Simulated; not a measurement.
Subject: the formation energy of the neutral 2 V_N in TiN (rock salt, Fm-3m). Reaction: 32 TiN (rock salt) → cell A + N2 (gas).

Cell A: a supercell of 64 sites of TiN (rock salt, Fm-3m) with two empty N sites amid 6 Ti; the closest two of these centres are 3.0 Å apart; partly filled levels (a metallic host or states in the gap) with PBE; spin state with PBE: run without spin, k-point mesh 3×3×3.
```
CELL_PARAMETERS angstrom
      8.49406     0.00000     0.00000
      0.00000     8.49406     0.00000
      0.00000     0.00000     8.49406
ATOMIC_POSITIONS crystal
  Ti 0.99703 0.00000 0.99703
  N  0.25054 0.00000 0.00169
  Ti 0.99976 0.25022 0.25091
  N  0.25071 0.24741 0.25071
  Ti 0.23854 0.00000 0.23854
  N  0.00169 0.00000 0.25054
  Ti 0.25091 0.25022 0.99976
  N  0.99973 0.25107 0.99973
  Ti 0.98723 0.00000 0.50283
  Ti 0.00031 0.24930 0.74969
  N  0.24934 0.24960 0.74877
  Ti 0.24717 0.00000 0.76277
  N  0.00028 0.00000 0.74972
  Ti 0.25031 0.26019 0.49969
  N  0.00123 0.24960 0.50066
  Ti 0.99917 0.50000 0.99917
  N  0.24962 0.50000 0.99960
  Ti 0.99976 0.74978 0.25091
  N  0.25071 0.75259 0.25071
  Ti 0.24813 0.50000 0.24813
  N  0.99960 0.50000 0.24962
  Ti 0.25091 0.74978 0.99976
  N  0.99973 0.74893 0.99973
  Ti 0.99849 0.50000 0.50034
  N  0.24952 0.50000 0.50048
  Ti 0.00031 0.75070 0.74969
  N  0.24934 0.75040 0.74877
  Ti 0.24966 0.50000 0.75151
  N  0.99990 0.50000 0.75010
  Ti 0.25031 0.73981 0.49969
  N  0.00123 0.75040 0.50066
  Ti 0.50283 0.00000 0.98723
  N  0.74972 0.00000 0.00028
  Ti 0.49969 0.26019 0.25031
  N  0.74877 0.24960 0.24934
  Ti 0.76277 0.00000 0.24717
  Ti 0.74969 0.24930 0.00031
  N  0.50066 0.24960 0.00123
  Ti 0.51146 0.00000 0.51146
  N  0.74831 0.00000 0.49946
  Ti 0.49909 0.25022 0.75024
  N  0.75027 0.25107 0.75027
  Ti 0.75297 0.00000 0.75297
  N  0.49946 0.00000 0.74831
  Ti 0.75024 0.25022 0.49909
  N  0.49929 0.24741 0.49929
  Ti 0.50034 0.50000 0.99849
  N  0.75010 0.50000 0.99990
  Ti 0.49969 0.73981 0.25031
  N  0.74877 0.75040 0.24934
  Ti 0.75151 0.50000 0.24966
  N  0.50048 0.50000 0.24952
  Ti 0.74969 0.75070 0.00031
  N  0.50066 0.75040 0.00123
  Ti 0.50187 0.50000 0.50187
  N  0.75040 0.50000 0.50038
  Ti 0.49909 0.74978 0.75024
  N  0.75027 0.74893 0.75027
  Ti 0.75083 0.50000 0.75083
  N  0.50038 0.50000 0.75040
  Ti 0.75024 0.74978 0.49909
  N  0.49929 0.75259 0.49929
```

Reference: TiN (rock salt, Fm-3m), 64 atoms in the cell, a perfect crystal on lattice vectors that match the other cells'; metallic (partly filled levels) with PBE; spin state with PBE: run without spin, k-point mesh 3×3×3 on the run's own vectors.

Reference: an isolated N2 molecule (singlet) in a box of 11 × 11 × 13 Å.

All numbers come from an electronic-structure code, plane waves with PAW, the program's default PAW set, cutoff 420 eV. The structures are at rest with PBE, within the held lattices. Neutral cells; Fermi-Dirac smearing of at most 0.05 eV in the solids, energies taken to zero width. Larger cells are relaxed from a start prepared with the learned potential CHGNet, on a coarser mesh till forces fall under 0.03 eV/Å, which some starts already meet. A dispersion term (D3(BJ), or D4 for r2SCAN) was computed beside these levels and is taken off wherever the name lacks it. No zero-point or thermal terms. The structures are the rest points that the relaxations reached, not proven lowest. Values are for these cell sizes. Mesh and cell size may move defect energies by 0.1 eV or more. The value holds for the reservoirs listed; other chemical potentials shift it. Cell A has symmetry Cmmm and got no random move, so less symmetric positions, which may lie lower, weren't tried.

Q: What value does PBE give?

A: 4.80 eV, for 32 TiN (rock salt) → cell A + N2 (gas).
